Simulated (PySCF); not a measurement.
Gas-phase reaction: 3 SiH4 + 4 C3H3 (propargyl) → 3 CH3SiH + 3 C3H4 (allene)

Energies from PySCF, thermal terms from the rigid-rotor harmonic-oscillator model, ideal gas at 1 bar. † marks an energy on the PBE0/def2-TZVP geometry and frequencies; other levels use their own. CCSD(T) freezes the core. Open shells (unrestricted): C3H3 (propargyl) (multiplicity 2); the rest are closed-shell singlets. B3LYP is the form with VWN-RPA correlation. CH3SiH: computed as isolated molecules; such fragments, hydroxides, amides, oligomers or adducts are transient or little studied in the gas. CCSD(T) isn't extrapolated to the basis-set limit. Warning, large T1 diagnostic: C3H3 (propargyl) (CCSD(T)/def2-SVP†). Warning, spin contamination: C3H3 (propargyl) (CCSD(T)/def2-SVP†, HF/def2-TZVP†).

```csv
level,"ΔH°(298 K), kJ"
B3LYP/def2-TZVP†,-252
CCSD(T)/def2-SVP†,-285
HF/def2-TZVP†,___
PBE/def2-TZVP†,___
PBE0/def2-QZVP†,___
PBE0/def2-SVP†,-299
PBE0/def2-TZVP,___
LDA/def2-TZVP†,-402
ωB97M-V/def2-TZVP†,-333
```

### Question
Fill in the missing entries.

### Answer

- HF/def2-TZVP†, ΔH°(298 K), kJ: 0
- PBE/def2-TZVP†, ΔH°(298 K), kJ: -302
- PBE0/def2-QZVP†, ΔH°(298 K), kJ: -292
- PBE0/def2-TZVP, ΔH°(298 K), kJ: -289
